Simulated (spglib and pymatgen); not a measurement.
An unreduced description of a crystal follows.

```yaml
crystal:
  lattice:
    - [1.99584, -3.45689, 0.00000]
    - [0.00000, -2.30459, 7.49669]
    - [-3.99167, -2.30459, 7.49669]
  atoms:
    - { symbol: Ho, position: [0.99445, 0.79945, 0.26115] }
    - { symbol: S, position: [0.52981, 0.72873, 0.52883] }
    - { symbol: S, position: [0.45909, 0.87017, 0.99347] }
    - { symbol: Tl, position: [0.99445, 0.79945, 0.76115] }
```

### Question
Determine the space group and list the independent atoms.

### Answer
Trigonal, point group -3m, Pearson symbol hR4; the primitive cell holds 4 atoms. Sites, in one of the equivalent choices of origin:

Space group R-3m, hexagonal axes (No. 166); a = 3.9917 Å, b = 3.9917 Å, c = 22.4901 Å, α = 90.00°, β = 90.00°, γ = 120.00°

```tsv
atom	site	symmetry	x	y	z
Ho	3a	-3m	0.0000	0.0000	0.0000
Tl	3b	-3m	0.0000	0.0000	0.5000
S	6c	3m	0.0000	0.0000	0.2677
```

The structure is the DFT-relaxed one (GGA, GGA+U or r2SCAN) of Materials Project entry mp-1007665. Analysis: spglib and pymatgen, 0.01 Å.
